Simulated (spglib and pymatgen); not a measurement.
A powder of TbMn$_{6}$(Sn$_{2}$Ge)$_{2}$ is hexagonal.

Simulated powder pattern, Cu Kα, λ = 1.54184 Å (kinematic, ideal powder, no thermal factors, no anomalous dispersion; the 18 strongest lines at most, above 1 %, up to 2θ = 90°):

| 2θ (°) | I/Imax (%) |
|---|---|
| 33.53 | 100 |
| 36.61 | 79 |
| 38.91 | 42 |
| 39.60 | 82 |
| 41.59 | 21 |
| 44.35 | 45 |
| 46.17 | 12 |
| 46.23 | 21 |
| 50.48 | 16 |
| 54.44 | 12 |
| 59.95 | 19 |
| 61.97 | 33 |
| 64.04 | 19 |
| 68.92 | 6.7 |
| 70.47 | 30 |
| 74.54 | 32 |
| 82.12 | 15 |
| 85.28 | 15 |

Problem. What lattice and cell parameters give these lines?

Solution. Centring P, a = 5.345 Å, b = 5.345 Å, c = 8.687 Å, α = 90.00°, β = 90.00°, γ = 120.00°. Lines: 33.53° (1 1 -2 0), 36.61° (1 0 -1 3), 38.91° (2 0 -2 0), 39.60° (1 1 -2 2), 41.59° (0004), 44.35° (2 0 -2 2), 46.17° (1 0 -1 4), 46.23° (1 1 -2 3), 50.48° (2 0 -2 3), 54.44° (1 1 -2 4), 59.95° (3 0 -3 0), 61.97° (2 1 -3 3), 64.04° (3 0 -3 2), 68.92° (2 1 -3 4), 70.47° (2 2 -4 0), 74.54° (1 1 -2 6), 82.12° (3 1 -4 3), 85.28° (2 2 -4 4). The structure behind the pattern has space group P6/mmm (No. 191); the lines alone need not fix it.

Coordinates from mp-1208494 of the Materials Project (computed, not measured). By spglib and pymatgen, symprec 0.01 Å.
